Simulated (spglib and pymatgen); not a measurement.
# Na2YbCdSb2: one structure

```cif
data_Cd2Na4Sb4Yb2
_chemical_formula_sum 'Na4 Yb2 Cd2 Sb4'
_space_group_name_H-M_alt 'Pmc21'
_space_group_IT_number 26
_space_group_name_Hall 'P 2c -2'
_cell_length_a 4.71420
_cell_length_b 9.18646
_cell_length_c 7.86103
_cell_angle_alpha 90.000
_cell_angle_beta 90.000
_cell_angle_gamma 90.000
loop_
_space_group_symop_operation_xyz
  'x, y, z'
  '-x, -y, z+1/2'
  '-x, y, z'
  'x, -y, z+1/2'
loop_
_atom_site_label
_atom_site_type_symbol
_atom_site_symmetry_multiplicity
_atom_site_Wyckoff_symbol
_atom_site_fract_x
_atom_site_fract_y
_atom_site_fract_z
_atom_site_occupancy
Na1 Na 2 b 0.50000 0.42018 0.44941 1
Na2 Na 2 a 0.00000 0.33130 0.13160 1
Yb1 Yb 2 a 0.00000 0.05546 0.50031 1
Cd1 Cd 2 b 0.50000 0.18521 0.83980 1
Sb1 Sb 2 b 0.50000 0.11996 0.21610 1
Sb2 Sb 2 a 0.00000 0.65818 0.23031 1
```

Task: Compute the powder pattern for Cu Kα radiation (λ = 1.54184 Å).

Result: Simulated powder pattern, Cu Kα, λ = 1.54184 Å (kinematic, ideal powder, no thermal factors, no anomalous dispersion; the 30 strongest lines at most, above 1 %, up to 2θ = 90°):

| 2θ (°) | I/Imax (%) | hkl |
|---|---|---|
| 9.63 | 100 | (010) |
| 14.83 | 17 | (011) |
| 22.42 | 16 | (021) |
| 24.05 | 29 | (111) |
| 24.64 | 8.1 | (012) |
| 27.10 | 8.6 | (120) |
| 29.43 | 37 | (121) |
| 29.59 | 22 | (102) |
| 29.92 | 20 | (022) |
| 31.19 | 87 | (112) |
| 31.35 | 16 | (031) |
| 34.94 | 47 | (130) |
| 35.59 | 15 | (122) |
| 35.63 | 11 | (013) |
| 36.82 | 19 | (131) |
| 38.18 | 35 | (200) |
| 39.47 | 7.6 | (210) |
| 39.60 | 26 | (023) |
| 40.60 | 16 | (113) |
| 40.94 | 7.5 | (041) |
| 42.03 | 6.6 | (132) |
| 45.42 | 13 | (141) |
| 49.25 | 10 | (222) |
| 50.20 | 8.5 | (231) |
| 56.18 | 18 | (223) |
| 56.77 | 11 | (143) |
| 63.16 | 11 | (115) |
| 64.68 | 11 | (312) |
| 65.08 | 10 | (153) |
| 66.93 | 6.8 | (330) |

Coordinates from mp-1102129 of the Materials Project (computed, not measured). By spglib and pymatgen, symprec 0.01 Å.
